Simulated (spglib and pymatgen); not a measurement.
Simulated powder pattern, Fe Kα, λ = 1.93735 Å (kinematic, ideal powder, no thermal factors, no anomalous dispersion; the 14 strongest lines at most, above 1 %, up to 2θ = 90°):

| 2θ (°) | I/Imax (%) |
|---|---|
| 34.34 | 100 |
| 35.08 | 33 |
| 42.08 | 48 |
| 55.91 | 37 |
| 61.02 | 16 |
| 62.46 | 27 |
| 71.93 | 29 |
| 72.38 | 18 |
| 74.14 | 3.4 |
| 89.12 | 9.3 |

To which candidate does the pattern belong?
A) YbC2, I4/mmm (No. 139), a = b = 3.8159 Å, c = 6.4276 Å, α = β = γ = 90.00°
B) YbO, Fm-3m (No. 225), a = b = c = 4.7491 Å, α = β = γ = 90.00°
C) YbP, Fm-3m (No. 225), a = b = c = 5.8002 Å, α = β = γ = 90.00°
D) YbAg, Pm-3m (No. 221), a = b = c = 3.6438 Å, α = β = γ = 90.00°

A, YbC2, I4/mmm (No. 139), a = b = 3.8159 Å, c = 6.4276 Å, α = β = γ = 90.00°

Other candidates: YbP, DFT-relaxed, Materials Project mp-2390; YbAg, DFT-relaxed, Materials Project mp-2266; YbO, DFT-relaxed, Materials Project mp-1216.

The structure is the DFT-relaxed one (GGA, GGA+U or r2SCAN) of Materials Project entry mp-1100. By spglib and pymatgen, symprec 0.01 Å.
